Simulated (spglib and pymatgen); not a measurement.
A powder of AlCuSnSe4 is tetragonal.

Simulated powder pattern, Cu Kα1, λ = 1.54056 Å (kinematic, ideal powder, no thermal factors, no anomalous dispersion; the 18 strongest lines at most, above 1 %, up to 2θ = 90°):

```csv
2θ (°),I/Imax (%)
17.50,19
27.25,100
28.37,15
36.34,17
42.93,4.6
42.97,5.0
45.24,46
45.28,22
48.90,5.9
53.59,15
53.66,27
64.19,5.5
65.85,3.8
65.96,6.5
72.71,11
72.76,4.8
83.53,7.3
83.60,13
```

Assign Miller indices and find the cell.

Centring I, a = 5.6600 Å, b = 5.6600 Å, c = 11.3369 Å, α = 90.00°, β = 90.00°, γ = 90.00°. Lines: 17.50° (101), 27.25° (112), 28.37° (103), 36.34° (211)+(121), 42.93° (105), 42.97° (123)+(213), 45.24° (204), 45.28° (220), 48.90° (301), 53.59° (116), 53.66° (132)+(312), 64.19° (233)+(323), 65.85° (008), 65.96° (400), 72.71° (316)+(136), 72.76° (332), 83.53° (228), 83.60° (244)+(424). The structure behind the pattern has space group I-4 (No. 82); the lines alone need not fix it.

Structure: Materials Project mp-1229027, relaxed with DFT. (spglib and pymatgen; tolerance 0.01 Å.)
